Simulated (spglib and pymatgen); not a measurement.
Data:

```
CELL_PARAMETERS angstrom
      8.52107     0.00000     0.00000
     -4.26053     7.37946     0.00000
      0.00000     0.00000     6.51031
ATOMIC_POSITIONS crystal
  Ho 0.74663 0.74663 0.25000
  Ho 0.25337 0.25337 0.75000
  Ho 0.00000 0.74663 0.75000
  Ho 0.00000 0.25337 0.25000
  Ho 0.25337 0.00000 0.25000
  Ho 0.74663 0.00000 0.75000
  Ho 0.33333 0.66667 0.00000
  Ho 0.66667 0.33333 0.00000
  Ho 0.66667 0.33333 0.50000
  Ho 0.33333 0.66667 0.50000
  Ga 0.00000 0.39431 0.75000
  Ga 0.00000 0.60569 0.25000
  Ga 0.60569 0.00000 0.25000
  Ga 0.39431 0.00000 0.75000
  Ga 0.60569 0.60569 0.75000
  Ga 0.39431 0.39431 0.25000
```

What is the symmetry of this crystal? Give space group, standard cell and sites.

Hexagonal, point group 6/mmm, Pearson symbol hP16; the primitive cell holds 16 atoms. Sites, in one of the equivalent choices of origin:

Space group P6₃/mcm (No. 193); a = b = 8.5211 Å, c = 6.5103 Å, α = β = 90.00°, γ = 120.00°

```
atom  site  symmetry       x       y       z
----  ----  --------  ------  ------  ------
Ho      6g       m2m  0.2534  0.2534  0.7500
Ho      4d       3.2  0.3333  0.6667  0.0000
Ga      6g       m2m  0.3943  0.3943  0.2500
```

Structure: Materials Project mp-570816, relaxed with DFT. Worked out with spglib and pymatgen to 0.01 Å.
